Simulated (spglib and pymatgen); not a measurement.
Here is the system:

```
CELL_PARAMETERS angstrom
     -1.94734     1.94734     5.06690
      1.94734    -1.94734     5.06690
      1.94734     1.94734    -5.06690
ATOMIC_POSITIONS crystal
  Eu 0.00000 0.00000 0.00000
  Co 0.75000 0.25000 0.50000
  Co 0.25000 0.75000 0.50000
  Si 0.36254 0.36254 0.00000
  Si 0.63746 0.63746 0.00000
```

Q: Determine the space group and list the independent atoms.

A: Tetragonal, point group 4/mmm, Pearson symbol tI10; the primitive cell holds 5 atoms. Sites, in one of the equivalent choices of origin:

Space group I4/mmm (No. 139); a = b = 3.8947 Å, c = 10.1338 Å, α = β = γ = 90.00°

```
atom  site  symmetry       x       y       z
----  ----  --------  ------  ------  ------
Eu      2a     4/mmm  0.0000  0.0000  0.0000
Co      4d      -4m2  0.0000  0.5000  0.2500
Si      4e       4mm  0.0000  0.0000  0.3625
```

Coordinates from mp-672294 of the Materials Project (computed, not measured). Worked out with spglib and pymatgen to 0.01 Å.
